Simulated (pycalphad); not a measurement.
Computed with pycalphad from the COST 507 light-alloy database (1999), at 1 atm. The database dates from 1999; later assessments differ in places, in temperatures and in the compounds included. Phase fractions are per mole of atoms.

Question: Give the equilibrium state of Al-65.5Li (at.%) at 880 K.

Answer: LIQUID, fraction 0.710, with 70.1 Li at.%; ALLI, fraction 0.290, with 54.1 Li at.%.

Question: Give the equilibrium state of Al-65.5Li (at.%) at 760 K.

Answer: AL2LI3, fraction 0.731, with 60.0 Li at.%; LIQUID, fraction 0.269, with 80.5 Li at.%.

Database names, with the compositions (at.%) that they take in these runs: ALLI: Li 53-55 Al 45-47; AL2LI3: Li 60 Al 40.
